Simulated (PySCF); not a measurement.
Gas-phase reaction: SiF₂ + 2 Cl = SiCl₂F₂

Energies from PySCF (xtb for GFN2), thermal terms from the rigid-rotor harmonic-oscillator model, ideal gas at 1 bar. † marks an energy on the PBE0/def2-TZVP geometry and frequencies; other levels use their own. 6-31G* has spherical d functions here. Open shells (unrestricted): Cl (multiplicity 2, electronic degeneracy 6); the rest are closed-shell singlets. GFN2 has no spin-polarisation term. Spin-orbit splitting is ignored; it lowers the true energy and changes the entropy of Cl. B3LYP is the form with VWN-RPA correlation. The harmonic model lacks anharmonicity and excited electronic states, which grow with temperature; levels with a mode under 35 cm⁻¹ are left out.

ΔH° and ΔS° at 298 K: B3LYP/6-31G* -680 kJ, -270 J/K; GFN2-xTB -664 kJ, -260 J/K; PBE/def2-SVP -731 kJ, -269 J/K; PBE0/def2-QZVP† -746 kJ, -270 J/K; PBE0/def2-TZVP -747 kJ, -270 J/K.

Problem. With the heat capacities included, give log10 K (1 bar) at 800, 1200, 1400, 1800, 2000 K from B3LYP/6-31G*, GFN2-xTB, PBE/def2-SVP, PBE0/def2-QZVP†, PBE0/def2-TZVP.

Solution. 
| T (K) | B3LYP/6-31G* | GFN2-xTB | PBE/def2-SVP | PBE0/def2-QZVP† | PBE0/def2-TZVP |
|---|---|---|---|---|---|
| 800 | 30.3 | 29.8 | 33.7 | 34.6 | 34.7 |
| 1200 | 15.6 | 15.5 | 17.9 | 18.4 | 18.5 |
| 1400 | 11.4 | 11.4 | 13.4 | 13.8 | 13.8 |
| 1800 | 5.8 | 5.9 | 7.4 | 7.7 | 7.7 |
| 2000 | 3.8 | 4.0 | 5.3 | 5.5 | 5.6 |
